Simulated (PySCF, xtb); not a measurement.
p-xylylene (C8H8), SMILES C=c1ccc(=C)cc1.

Harmonic wavenumbers (cm⁻¹) from GFN2-xTB (xtb 6.7.1) at its own minimum, in rising order: 87, 240, 315, 337, 393, 439, 448, 593, 614, 673, 692, 786, 835, 842, 843, 850, 856, 928, 929, 943, 959, 966, 1139, 1194, 1268, 1320, 1330, 1398, 1411, 1426, 1584, 1610, 1635, 1647, 3062, 3063, 3076, 3078, 3106, 3107, 3134, 3136.

Problem. What does PySCF with PBE-D3(BJ)/def2-SVP give at its own minimum? (Estimate from the structure and the level; the computed values follow.)

Solution. 109, 274, 314, 369, 386, 455, 478, 612, 625, 668, 742, 772, 808, 811, 814, 845, 861, 922, 954, 956, 974, 977, 1111, 1154, 1262, 1307, 1335, 1356, 1415, 1438, 1557, 1588, 1622, 1661, 3081, 3082, 3102, 3102, 3119, 3122, 3185, 3185. Paired by order, the mean absolute difference is 20 cm⁻¹ and the zero-point energies are 80.5 and 80.8 kcal/mol.
